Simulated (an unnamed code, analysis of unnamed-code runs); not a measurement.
# A defect in a sheet: V_I-Ir_Hf in monolayer HfIN, part 3 of 3

We look for the structure, spin, formation energy and gap states of neutral V_I-Ir_Hf in monolayer HfIN. Model: a cell of 54 host atoms with 1 I and 1 Hf taken out and 1 Ir put in.

unnamed code; plane-wave PAW DFT, PBE; supercells relaxed in a periodic cell with vacuum, the primitive cell and the final single points with the Coulomb interaction cut along the normal.

So far, gap on the k-mesh (eV): step 4 (band edges against the vacuum level) 1.02.

**6. Energies and states on the vacuum scale**

Level of this step: plane-wave PAW DFT, PBE, Coulomb cut-off along the normal; single point of a defect in a monolayer on the structure relaxed with PBE (unnamed code).

Single points with the cut-off give energies without the images along the normal, and levels against the vacuum; the images in the plane remain.

The cell differs from the one that the last finished run ended in (c 21.000 → 41.000 Å).

The input, q0.point.pbe/input.yaml:

```yaml
crystal:
  lattice:
    - [11.13964374, 8.7e-07, 0.0]
    - [-5.56982262, 9.64721403, 0.0]
    - [0.0, 0.0, 41.0]
  atoms:
    - { symbol: Hf, position: [0.11246126, 0.22420638, 0.46955135] }
    - { symbol: Hf, position: [0.22539851, 0.11350666, 0.53123517] }
    - { symbol: I, position: [0.00160562, 0.00172898, 0.58448115] }
    - { symbol: I, position: [-0.00356853, -0.00305892, 0.41234912] }
    - { symbol: "N", position: [0.11269986, 0.22341407, 0.52171548] }
    - { symbol: "N", position: [0.22566047, 0.11638945, 0.47846075] }
    - { symbol: Hf, position: [0.11812107, 0.55793964, 0.47006735] }
    - { symbol: Hf, position: [0.22329185, 0.44388943, 0.53209491] }
    - { symbol: I, position: [0.00065859, 0.33597978, 0.58525896] }
    - { symbol: I, position: [0.00094907, 0.33400845, 0.4143681] }
    - { symbol: "N", position: [0.11555245, 0.55687917, 0.52200969] }
    - { symbol: "N", position: [0.22471819, 0.44428655, 0.47937965] }
    - { symbol: Hf, position: [0.11471249, 0.89702961, 0.46978983] }
    - { symbol: Hf, position: [0.22600214, 0.77881621, 0.53099935] }
    - { symbol: I, position: [0.00090486, 0.66879363, 0.58394859] }
    - { symbol: I, position: [-0.04964927, 0.64555373, 0.42532683] }
    - { symbol: "N", position: [0.11972049, 0.89206053, 0.52174381] }
    - { symbol: "N", position: [0.22626435, 0.77820773, 0.47859211] }
    - { symbol: Hf, position: [0.44511572, 0.21875173, 0.46843642] }
    - { symbol: Hf, position: [0.55507002, 0.10978213, 0.5306364] }
    - { symbol: I, position: [0.33611402, 0.00166581, 0.58497847] }
    - { symbol: I, position: [0.32378279, -0.01138547, 0.41371861] }
    - { symbol: "N", position: [0.44665661, 0.2233857, 0.52104325] }
    - { symbol: "N", position: [0.55116704, 0.10459598, 0.47792206] }
    - { symbol: Hf, position: [0.4427677, 0.55258331, 0.47115828] }
    - { symbol: Hf, position: [0.56093791, 0.44536249, 0.53081561] }
    - { symbol: I, position: [0.33630418, 0.33430737, 0.58541193] }
    - { symbol: I, position: [0.34129853, 0.33988218, 0.41469095] }
    - { symbol: "N", position: [0.44518533, 0.55257365, 0.52210834] }
    - { symbol: "N", position: [0.55281521, 0.44121553, 0.47798159] }
    - { symbol: Hf, position: [0.44424994, 0.88492993, 0.4684615] }
    - { symbol: Hf, position: [0.55617616, 0.77786113, 0.53121573] }
    - { symbol: I, position: [0.33595808, 0.66765329, 0.5856377] }
    - { symbol: I, position: [0.33622924, 0.6648524, 0.41419105] }
    - { symbol: "N", position: [0.44816699, 0.887122, 0.52110812] }
    - { symbol: "N", position: [0.55697779, 0.77050336, 0.47765991] }
    - { symbol: Hf, position: [0.77579286, 0.22322905, 0.46908775] }
    - { symbol: Hf, position: [0.88922749, 0.11656413, 0.53205655] }
    - { symbol: I, position: [0.66709271, 0.00216655, 0.58617849] }
    - { symbol: I, position: [0.66532877, -0.00806267, 0.41443583] }
    - { symbol: "N", position: [0.77363586, 0.22226809, 0.52158968] }
    - { symbol: "N", position: [0.89301855, 0.12137381, 0.47929271] }
    - { symbol: Ir, position: [0.74567151, 0.48419875, 0.46836802] }
    - { symbol: Hf, position: [0.88980541, 0.44736083, 0.53039701] }
    - { symbol: I, position: [0.66861784, 0.33607899, 0.58441896] }
    - { symbol: I, position: [0.65892243, 0.33008772, 0.41253684] }
    - { symbol: "N", position: [0.78236259, 0.56124642, 0.51771532] }
    - { symbol: "N", position: [0.90347992, 0.43809512, 0.47922751] }
    - { symbol: Hf, position: [0.7836435, 0.90460789, 0.47093491] }
    - { symbol: Hf, position: [0.89282083, 0.78580764, 0.52873571] }
    - { symbol: I, position: [0.6704545, 0.66825969, 0.58357551] }
    - { symbol: "N", position: [0.77323844, 0.8976983, 0.52249183] }
    - { symbol: "N", position: [0.90825878, 0.82496318, 0.4797709] }
  periodic: [true, true, false]
basis:
  ecutwfc: 420
  xc_grid: 2
hamiltonian:
  xc: pbe
kpoints:
  mp_grid: { grid: [2, 2, 1] }
scf:
  occupations: { method: fixed }
  max_iter: 100
output:
  forces: true
  eigenvalues: true
  eigenstates: { localisation: true }
  populations: true
  band_densities: [{ bands: [v1, v1] }, { bands: [c1, c1] }]
  dos: { e_range: [-4, 4], de: 0.05, method: smearing }
  write_density: true
  write_potential: true
  volumetric_format: npy
checkpoint:
  write: "../q0.point.pbe.run"
  compress: false
  write_wavefunctions: false
  write_every: 100000
```

On the command line:

```bash
$ dft run input.yaml --threads 8 --pin off --max-ram 13189MiB --backend cpu --events-out ev --progress --plain --runs-dir out
```

Numbers of over 12 decimals in the logs are rounded to 6 here.

Output:

```text
[...]
Crystal: 53 atoms, lattice volume = 4406.128 Å³
Basis set: ecut = 420 eV, 86111 PW (Γ), exchange–correlation on 150×150×576 points (8 copies of the dense FFT grid, shifted against one another)
Bands: 503, of which v1, the nominal top of the filled ones, is band 419 counted from 1 (418 counted from 0)
Symmetry: 1 space group operations
[...]
k-points: 4
[...]
SCF iter   1: F=—  HF=-413896.484283 eV  |F-HF|=—  |Δ(HF+E_count)|=         —  Δρ=2.92e-3  dr2=7.15e-1  ethr=1.77e-3  ⟨swp⟩=7.0  Hψ=8769  notcnv=0  defer=326
[...]
SCF iter  12: F=-413896.359968 eV  HF=-413896.359967 eV  |F-HF|=1.22e-7  |Δ(HF+E_count)|=   2.44e-7  Δρ=6.95e-7  dr2=2.39e-8  ethr=1.19e-11  ⟨swp⟩=36.0  Hψ=27742  notcnv=0
SCF 1 converged in 12 iterations: F = -413896.359968 eV  dr2 = 2.39e-8
[...]
WARN: The output density's exchange-correlation potential varies sharply where the density is thin. Do not read a vacuum level from v_tot or v_xc, or from such a field of the output density. [...]
SCF converged after 12 iterations
the last check of whether an eigenvalue changes by more than its tolerance under the output density was not made (no_room)
Free energy (F): -413896.359968 eV
[...]
Internal energy: -413896.359968 eV  (E = F + TS)
E sigma→0 (E₀):  -413896.359968 eV
Fermi energy:    -5.084482 eV
[...]
--- Forces (eV/Å), atoms counted from 1 ---
  atom   1  Hf    -0.01643848    -0.00472580    -0.00581426
  atom   2  Hf    -0.00611274     0.00274750     0.00828447
  [... 13 atoms left out ...]
  atom  16  I     -0.00225695     0.00585854     0.01697306
  [... 8 atoms left out ...]
  atom  25  Hf     0.00960636     0.00598138    -0.00277575
  [... 4 atoms left out ...]
  atom  30  N     -0.00645191     0.00006338    -0.00083709
  [... 5 atoms left out ...]
  atom  36  N     -0.00018033     0.00197412    -0.00104831
  [... 6 atoms left out ...]
  atom  43  Ir     0.02384164     0.00702117     0.00854993
  [... 2 atoms left out ...]
  atom  46  I      0.00174616    -0.00020765     0.00620124
  atom  47  N     -0.00004990    -0.00772509    -0.00200727
  atom  48  N      0.00292794     0.01214811     0.00228654
  atom  49  Hf     0.00358815     0.00397881     0.00267310
  [... 3 atoms left out ...]
  atom  53  N      0.01204529    -0.00385197     0.00035790
  max |Σ_I F_I| component: 1.11e-4 eV/Å
--- Band table (eV) ---
[...]
[... further k-points left out ...]
  ° read free of the cell's end (the report's vacuum.weakly_bound_levels)
  °? not known for the slab's own: over its row's bound_up_to_ev there, or no deeper under its free states than its continued_xc_part_ev in size
--- Löwdin populations: 53 sites ---
  site symbol       q [e]
     0     Hf     25.0100
     1     Hf     25.0462
  [... 13 atoms left out ...]
    15      I     16.9090
  [... 8 atoms left out ...]
    24     Hf     24.9889
  [... 4 atoms left out ...]
    29      N      5.7408
  [... 5 atoms left out ...]
    35      N      5.7724
  [... 6 atoms left out ...]
    42     Ir     16.3095
  [... 2 atoms left out ...]
    45      I     17.0419
    46      N      5.7587
    47      N      5.6999
    48     Hf     25.0096
  [... 3 atoms left out ...]
    52      N      5.6736
  spilling = 0.002349 (of n_electrons = 838.000000)
--- Band densities, each state counted as filled ---
  window                                       electrons  max residual (eV)  cut levels
  bands: [v1, v1]                               2.000000             2.8e-9           0
  bands: [c1, c1]                               2.000000             4.5e-4           0
```

Run time: 9.9 min. Hardware: 8 threads of Arm Neoverse N1, shared host; peak memory 12 GiB.

With the cut-off the largest force on the relaxed structure is 0.032 eV/Å, so the structure stays at rest.

States next to the filling edge at the first k-point, on the run's own zero (eigenstates.tsv). The participation number counts the atoms that a state is spread over, of 53; bands count from 0.

```
spin  band  energy (eV)  occupation  participation  largest share on  share
both   413       -5.709        2.00            8.1              Ir43   0.30
both   414       -5.534        2.00            9.4              Ir43   0.27
both   415       -5.511        2.00           10.0               I34   0.18
both   416       -5.210        2.00           17.9              Ir43   0.14
both   417       -5.127        2.00           11.9               I39   0.10
both   418       -5.085        2.00           19.6              Ir43   0.10
both   419       -4.647        0.00            5.7              Ir43   0.36
both   420       -3.794        0.00           36.7              Hf50   0.06
both   421       -3.660        0.00           33.2              Ir43   0.06
both   422       -3.082        0.00            8.7              Ir43   0.29
both   423       -2.800        0.00           21.1              Hf25   0.13
```

Under PBE at the first k-point of a 2×2×1 Γ-centred mesh, the highest filled state is spread over 20 of 53 atoms, and the lowest empty one, 0.44 eV above it, is spread over 6 of 53 atoms.

Valence electrons by atom (Löwdin), nearest atoms first, with the excess over far atoms of the same element, which can also hold differences between inequivalent host sites (the log counts sites from 0):

```
atom  distance from the centre (Å)  electrons  excess
Ir43                          1.89     16.309       -
 N30                          2.39      5.741   0.001
 I16                          2.47     16.909  -0.198
 N53                          2.72      5.674  -0.066
Hf25                          3.08     24.989  -0.056
 I46                          3.10     17.042  -0.066
Hf49                          3.21     25.010  -0.035
 N47                          3.26      5.759   0.019
```

Smooth density of the highest filled band in the ca plane at fractional y = 0.611, through the centre, with atoms of I within 0.45 Å of it.

Ten steps, logarithmic in the rise over the least value, from '0' (0.00 × 1e-2 Å⁻³) to '9' (1.52 × 1e-2 Å⁻³), each cell a mean:
```
00000000000000124677634310012332102455334431
00000000000000124666545424531345421467654321
00000000000000123454466357863367642357765310
00000000000000011234554257763267641134443100
00000000000000000112331136652588520011110000
00000000000000000000100269984699841245553210
00000000000000000000000268873578742468876410
00000000000000000000000134422566522577775310
00000000000000000000000000134554301455432210
00000000000000000000000012344431001356665321
00000000000000000000001112332122101356665320
00000000000000000000001332113565332223432100
00000000000000000011112333335665664201221100
00000000000000001223332224324434664245665421
00000000000000001344442223211113442367887532
00000000000000002345442111100012211467777532
00000000000000002344432100000001100366533321
00000000000000002344432100000002321367765321
00000000000000001234332112123214653257776421
00000000000000000112212223345655885224543210
00000000000000000000012432325776885311110000
00000000000000000111123333422565453345554321
00000000000000012344433212442122002467877532
00000000000000123566643211333210002467777642
```
Columns run along c (16.0 Å, from fractional 0.25 to 0.64 of the cell), rows up along a (11.1 Å). Atoms in or near the plane, at fractional coordinates: I at (0.43, 0.95).

Smooth density of the lowest empty band in the ca plane at fractional y = 0.611, through the centre, with atoms of I within 0.45 Å of it.

Values in units of 1e-2 Å⁻³, 13 rows by 16 columns, each cell a mean:
```
0.0 0.0 0.0 0.0 0.0 0.2 0.8 1.4 4.3 0.1 0.1 0.1 0.0 0.0 0.0 0.0
0.0 0.0 0.0 0.0 0.0 0.1 0.2 3.8 2.3 0.1 0.1 0.4 0.0 0.0 0.0 0.0
0.0 0.0 0.0 0.0 0.0 0.0 0.1 1.1 0.6 0.7 0.2 1.0 0.0 0.0 0.0 0.0
0.0 0.0 0.0 0.0 0.0 0.0 0.0 0.2 1.1 1.4 0.1 0.0 0.0 0.0 0.0 0.0
0.0 0.0 0.0 0.0 0.0 0.0 0.0 0.1 0.2 0.1 0.0 0.0 0.0 0.1 0.0 0.0
0.0 0.0 0.0 0.0 0.0 0.0 0.0 0.0 0.0 0.1 0.0 0.0 0.0 0.0 0.0 0.0
0.0 0.0 0.0 0.0 0.0 0.0 0.0 0.0 0.1 0.8 0.1 0.1 0.0 0.0 0.0 0.0
0.0 0.0 0.0 0.0 0.0 0.0 0.0 0.0 0.2 2.0 0.3 0.1 0.0 0.0 0.0 0.0
0.0 0.0 0.0 0.0 0.0 0.0 0.0 0.1 0.1 0.4 0.1 0.0 0.0 0.0 0.0 0.0
0.0 0.0 0.0 0.0 0.0 0.0 0.1 0.1 0.0 0.1 0.0 0.0 0.0 0.0 0.0 0.0
0.0 0.0 0.0 0.0 0.0 0.0 0.0 0.0 0.1 0.3 0.0 0.3 0.1 0.0 0.0 0.0
0.0 0.0 0.0 0.0 0.0 0.0 0.1 0.0 0.1 0.2 0.1 0.3 0.1 0.0 0.0 0.0
0.0 0.0 0.0 0.0 0.0 0.2 0.6 0.4 1.0 0.1 0.1 0.0 0.0 0.0 0.0 0.0
```
Columns run along c (16.0 Å, from fractional 0.25 to 0.64 of the cell), rows up along a (11.1 Å). Atoms in or near the plane, at fractional coordinates: I at (0.43, 0.95).

Valence density in the ca plane at fractional y = 0.611, through the centre, with atoms of I within 0.45 Å of it. It is the smooth field of the valence electrons, not physical close to the nuclei.

Ten steps, logarithmic in the rise over the least value, from '0' (0 e/Å³) to '9' (11 e/Å³), each cell a mean:
```
00000000000000001247885321000001112346875310
00000000000000001358996421100111112245654210
00000000000000001246774322111233211223332100
00000000000000000123443322222355421111111000
00000000000000000011222222222466531111110000
00000000000000000000001122212355421112211000
00000000000000000000000011111122211233433100
00000000000000000000000000000011112345764210
00000000000000000000000000000001112346874310
00000000000000000000000001111111112245554210
00000000000000000000000123321223221223332100
00000000000000000000001357753345432111111000
00000000000000000001111479963356542111110000
00000000000000000122222357753344432112221100
00000000000000001344432223321122221223433210
00000000000000012467643211111111111245664310
00000000000000013478743211110001112346875320
00000000000000012456543211111111111234654310
00000000000000001233332234421223321123332100
00000000000000000111112478853345532111111000
00000000000000000000111489963456542111110000
00000000000000000001111367742345432111211000
00000000000000000012222223311122221223432100
00000000000000000134443221100011112345654210
```
Columns run along c (16.0 Å, from fractional 0.25 to 0.64 of the cell), rows up along a (11.1 Å). Atoms in or near the plane, at fractional coordinates: I at (0.43, 0.95).

Formation energy from total energies, with I (solid I2 (Cmce)), Hf (hcp) and Ir (fcc) as references:

```
total moment (μB)  formation energy (eV)
                0                   7.49
```

Levels in the gap that spread over about a quarter of the atoms at most (wider ones, and those within about 0.1 eV of an edge, are left out):

```
spin  occupation  above the perfect sheet's valence top (eV)  atoms it spreads over
both        0.00                                        0.43                    5.7
```

**7. Results**

```yaml
valence_top_of_the_perfect_sheet_below_vacuum: 5.08 eV
gap_of_the_perfect_sheet_pbe: 1.02 eV
largest_displacement_common_shift_taken_out: 0.69 Å
atoms_nearest_to_the_centre: Ir 1.89, N 2.39, I 2.47, N 2.72, Hf 3.08, I 3.10 Å
formation_energy_elements_as_references_pbe: 7.49 eV
moment_of_the_lowest_state_among_those_obtained: 0 μB
levels_over_0p1_ev_inside_the_gap_on_about_a_quarter_of_the_atoms_or_fewer: 1
```

In words: Under PBE the neutral defect costs 7.49 eV against the perfect sheet and the elements' reference phases, without spin polarisation, the only state obtained. No energy on this scale was obtained at 2 μB, so a lower state may exist and the spin state is open. 1 localised Kohn–Sham level lies inside the gap, counting those on about a quarter of the atoms or fewer and clear of the band edges; the lowest empty one is 0.59 eV below the conduction bottom. Not obtained: relaxation, charge 0 at 2 μB (time limit). Keep in mind: the images lie 11.1 Å apart in the plane; semilocal functionals make the gap too small and spread bound carriers; Kohn–Sham levels are not transition levels, and excitons, strong in sheets, are left out; spin–orbit coupling, which matters for the heavy atoms here, is left out; a free-standing sheet, no substrate.

[Logs are printed without paths, hosts, clocks, repeated set-up lines and the standing remarks that a program may print on its own settings, such as how far it seeks lower states.]

[Hosts, paths, dates, database ids (printed as entryN), source tags and the programs' standing remarks are cut or masked in the printed files.]

[Maps of the electrostatic potential energy from the unnamed code leave out the sawtooth potential of an applied field or a dipole correction, so their vacuum need not be flat.]
